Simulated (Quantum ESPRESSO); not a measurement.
## Worked example: self-consistent single point of K3LuSi2O7 (P6_3/mmc, 26 atoms in the cell) in Quantum ESPRESSO

Method of the run: LDA (PZ), SSSP 1.1.2 efficiency (PBE) pseudopotentials (plane waves; Quantum ESPRESSO).

This input was run:

```fortran
&CONTROL
 calculation = 'scf'
 prefix = 'K3LuSi2O7'
 outdir = './out'
 pseudo_dir = './'
 tprnfor = .true.
 tstress = .true.
/
&SYSTEM
 ibrav = 0
 nat = 26
 ntyp = 4
 ecutwfc = 55
 ecutrho = 440
 occupations = 'smearing'
 smearing = 'marzari-vanderbilt'
 degauss = 0.0147
 input_dft = 'pz'
/
&ELECTRONS
 conv_thr = 1.0d-9
 mixing_beta = 0.3
/
ATOMIC_SPECIES
Si    28.0850  Si.pbe-n-rrkjus_psl.1.0.0.UPF
K     39.0983  K.pbe-spn-kjpaw_psl.1.0.0.UPF
O     15.9990  O.pbe-n-kjpaw_psl.0.1.UPF
Lu   174.9668  Lu.GGA-PBE-paw-v1.0.UPF
ATOMIC_POSITIONS {crystal}
Si    0.6666666667    0.3333333333    0.1317000000
Si    0.3333333333    0.6666666667    0.6317000000
Si    0.6666666667    0.3333333333    0.3683000000
Si    0.3333333333    0.6666666667    0.8683000000
K     0.0000000000    0.0000000000    0.2500000000
K     0.0000000000    0.0000000000    0.7500000000
O     0.3596000000    0.1798000000    0.0961000000
O     0.1798000000    0.3596000000    0.5961000000
O     0.8202000000    0.1798000000    0.0961000000
O     0.6404000000    0.8202000000    0.5961000000
O     0.8202000000    0.6404000000    0.0961000000
O     0.1798000000    0.8202000000    0.5961000000
O     0.8202000000    0.6404000000    0.4039000000
O     0.6404000000    0.8202000000    0.9039000000
O     0.8202000000    0.1798000000    0.4039000000
O     0.1798000000    0.3596000000    0.9039000000
O     0.3596000000    0.1798000000    0.4039000000
O     0.1798000000    0.8202000000    0.9039000000
Lu    0.0000000000    0.0000000000    0.0000000000
Lu    0.0000000000    0.0000000000    0.5000000000
K     0.3333333333    0.6666666667    0.0922000000
K     0.6666666667    0.3333333333    0.5922000000
K     0.3333333333    0.6666666667    0.4078000000
K     0.6666666667    0.3333333333    0.9078000000
O     0.6666666667    0.3333333333    0.2500000000
O     0.3333333333    0.6666666667    0.7500000000
K_POINTS {automatic}
4 4 1  0 0 0
CELL_PARAMETERS {angstrom}
   5.6670498473     0.0000000000     0.0000000000
  -2.8335249236     4.9078091323     0.0000000000
   0.0000000000     0.0000000000    13.7799710000
```

Output (repeated stretches shortened):

```
     file K.pbe-spn-kjpaw_psl.1.0.0.UPF: wavefunction(s)  3S renormalized
     file O.pbe-n-kjpaw_psl.0.1.UPF: wavefunction(s)  2P renormalized

     Message from routine setup:
     using ibrav=0 with symmetry is DISCOURAGED, use correct ibrav instead
     G-vector sticks info
     --------------------
     sticks:   dense  smooth     PW     G-vecs:    dense   smooth      PW
     Sum        3463    1735    475               403067   142581   20387

     bravais-lattice index     =            0
     lattice parameter (alat)  =      10.7092  a.u.
     unit-cell volume          =    2586.3637 (a.u.)^3
     number of atoms/cell      =           26
     number of atomic types    =            4
     number of electrons       =       204.00
     number of Kohn-Sham states=          122
     kinetic-energy cutoff     =      55.0000  Ry
     charge density cutoff     =     440.0000  Ry
     scf convergence threshold =      1.0E-09
     mixing beta               =       0.3000
     number of iterations used =            8  plain     mixing
     Exchange-correlation= PZ
                           (   1   1   0   0   0   0   0)

     crystal axes: (cart. coord. in units of alat)
               a(1) = (   1.000000   0.000000   0.000000 )
               a(2) = (  -0.500000   0.866025   0.000000 )
               a(3) = (   0.000000   0.000000   2.431595 )

     reciprocal axes: (cart. coord. in units 2 pi/alat)
               b(1) = (  1.000000  0.577350 -0.000000 )
               b(2) = (  0.000000  1.154701  0.000000 )
               b(3) = (  0.000000 -0.000000  0.411253 )

     ./Si.pbe-n-rrkjus_psl.1.0.0.UPF
     Pseudo is Ultrasoft + core correction, Zval =  4.0
     Using radial grid of 1141 points,  6 beta functions with:
     Q(r) pseudized with 0 coefficients

     ./K.pbe-spn-kjpaw_psl.1.0.0.UPF
     Pseudo is Projector augmented-wave + core cor, Zval =  9.0
     Shape of augmentation charge: PSQ
   [... lines left out ...]
         5        K      tau(   5) = (   0.0000000   0.0000000   0.6078988  )
         6        K      tau(   6) = (   0.0000000   0.0000000   1.8236964  )
   [... 15 lines left out ...]
        22        K      tau(  22) = (   0.5000000   0.2886751   1.4399907  )
        23        K      tau(  23) = (  -0.0000000   0.5773503   0.9916045  )
        24        K      tau(  24) = (   0.5000000   0.2886751   2.2074021  )
        25        O      tau(  25) = (   0.5000000   0.2886751   0.6078988  )
        26        O      tau(  26) = (  -0.0000000   0.5773503   1.8236964  )

     number of k points=     4  Marzari-Vanderbilt smearing, width (Ry)=  0.0147
                       cart. coord. in units 2pi/alat
        k(    1) = (   0.0000000   0.0000000   0.0000000), wk =   0.1250000
        k(    2) = (   0.0000000   0.2886751   0.0000000), wk =   0.7500000
        k(    3) = (   0.0000000  -0.5773503   0.0000000), wk =   0.3750000
        k(    4) = (   0.2500000   0.4330127   0.0000000), wk =   0.7500000

     Dense  grid:   403067 G-vectors     FFT dimensions: (  72,  72, 180)

     Smooth grid:   142581 G-vectors     FFT dimensions: (  54,  54, 128)

     Initial potential from superposition of free atoms

     starting charge     203.8772, renormalised to     204.0000
     Self-consistent Calculation

     iteration #  1     ecut=    55.00 Ry     beta= 0.30
     Davidson diagonalization with overlap
     ethr =  1.00E-02,  avg # of iterations =  6.8

     total energy              =   -3403.46024152 Ry
     estimated scf accuracy    <       6.31681125 Ry

     iteration #  2     ecut=    55.00 Ry     beta= 0.30
     Davidson diagonalization with overlap
     ethr =  3.10E-03,  avg # of iterations =  2.0

     total energy              =   -3404.31044194 Ry
     estimated scf accuracy    <       0.41312860 Ry

     iteration #  3     ecut=    55.00 Ry     beta= 0.30
     Davidson diagonalization with overlap
     ethr =  2.03E-04,  avg # of iterations = 13.0

     total energy              =   -3404.35008928 Ry
     estimated scf accuracy    <       0.12276605 Ry

   [... 10 blocks of this kind left out ...]

     iteration # 14     ecut=    55.00 Ry     beta= 0.30
     Davidson diagonalization with overlap
     ethr =  9.02E-13,  avg # of iterations =  3.8

     total energy              =   -3404.36445103 Ry
     estimated scf accuracy    <          1.9E-09 Ry

     iteration # 15     ecut=    55.00 Ry     beta= 0.30
     Davidson diagonalization with overlap
     ethr =  9.02E-13,  avg # of iterations =  2.8
     End of self-consistent calculation

          k = 0.0000 0.0000 0.0000 ( 17857 PWs)   bands (ev):

   -47.2182 -47.2182 -21.9679 -21.9638 -21.9501 -21.9459 -21.7319 -21.7306
   -18.1539 -18.1496 -18.1287 -18.1287 -18.1287 -18.1287 -12.9408 -12.8683
   -11.9791 -11.6757 -11.2691 -11.0187 -10.5846 -10.5846 -10.5579 -10.5579
   -10.3477 -10.3477 -10.3190 -10.3190  -5.8880  -5.8844  -5.7944  -5.7944
    -5.7815  -5.7549  -5.7549  -5.7378  -5.7134  -5.7134  -5.6862  -5.6862
    -5.4743  -5.4743  -5.4609  -5.4609  -5.4401  -5.4245  -2.0359  -1.7408
    -0.1184   0.8171   0.8761   1.4043   1.4043   1.4747   1.7875   1.7875
     1.8780   1.8780   2.4585   2.4585   2.7276   3.1356   3.1356   3.2551
     3.3733   3.3994   3.3994   3.4103   3.4103   3.6518   3.6518   3.7766
     3.7766   3.8186   3.8186   3.8243   4.1651   4.1654   4.1731   4.1731
     4.2391   4.2403   4.3112   4.3112   4.5381   4.6615   4.6615   4.8581
     4.9135   4.9135   5.0617   5.0617   5.1345   5.1345   5.3799   5.3799
     5.5785   5.5785   5.6365   5.6443   5.7764   5.7853   9.3098  10.0840
    11.7178  11.7178  11.7966  11.9660  11.9660  11.9985  12.3187  12.6642
    12.6642  12.6804  12.6804  13.0532  13.3803  13.4172  13.4172  13.5276
    13.5276  13.8028

          k = 0.0000 0.2887 0.0000 ( 17814 PWs)   bands (ev):

   -47.2182 -47.2182 -21.9645 -21.9613 -21.9505 -21.9472 -21.7325 -21.7312
   -18.1522 -18.1478 -18.1312 -18.1311 -18.1295 -18.1294 -12.9214 -12.8936
   -11.8882 -11.7540 -11.2168 -11.0996 -10.5831 -10.5558 -10.5330 -10.5245
   -10.4441 -10.4388 -10.3671 -10.3381  -5.8898  -5.8533  -5.8005  -5.7515
    -5.7432  -5.7104  -5.6853  -5.6837  -5.6677  -5.6612  -5.6330  -5.6175
    -5.4827  -5.4764  -5.4704  -5.4655  -5.4152  -5.4120  -1.9185  -1.8020
     0.2022   0.6563   1.0046   1.3063   1.4282   1.5406   1.6848   1.8038
     1.9192   2.0709   2.2696   2.4789   2.7909   3.0885   3.1042   3.2054
     3.2399   3.2905   3.4101   3.4645   3.5672   3.6635   3.7311   3.7442
     3.7645   3.8464   3.8733   3.8738   4.1382   4.1562   4.1753   4.1999
     4.2398   4.2408   4.2865   4.2965   4.5398   4.5649   4.5781   4.6625
   [... lines left out ...]
     the Fermi energy is     8.3491 ev
!    total energy              =   -3404.36445103 Ry
   [... lines left out ...]

     convergence has been achieved in  15 iterations

     Forces acting on atoms (cartesian axes, Ry/au):

     atom    1 type  1   force =    -0.00000000   -0.00000000    0.02909370
     atom    2 type  1   force =     0.00000000    0.00000000    0.02909370
     atom    3 type  1   force =    -0.00000000   -0.00000000   -0.02909370
     atom    4 type  1   force =     0.00000000    0.00000000   -0.02909370
     atom    5 type  2   force =     0.00000000    0.00000000    0.00000000
     atom    6 type  2   force =     0.00000000    0.00000000   -0.00000000
   [... 15 lines left out ...]
     atom   22 type  2   force =     0.00000000    0.00000000   -0.00626958
     atom   23 type  2   force =    -0.00000000    0.00000000    0.00626958
     atom   24 type  2   force =     0.00000000    0.00000000    0.00626958
     atom   25 type  3   force =     0.00000000    0.00000000    0.00000000
     atom   26 type  3   force =     0.00000000   -0.00000000   -0.00000000

     Total force =     0.270569     Total SCF correction =     0.000040

          total   stress  (Ry/bohr**3)                   (kbar)     P=       29.56
   0.00024359  -0.00000000   0.00000000           35.83       -0.00        0.00
  -0.00000000   0.00024359   0.00000000           -0.00       35.83        0.00
   0.00000000   0.00000000   0.00011564            0.00        0.00       17.01

   JOB DONE.
```

The run converged in 15 iterations.

The starting cell comes from a database of published, mostly measured structures (it also holds non-ambient and calculated ones), without a prior relaxation at this level. Its lattice was rescaled by a random factor within 2.5 % of one. Forces in this geometry exceed 1 eV/Å.

Cost on one core of a shared machine: roughly 20 min.
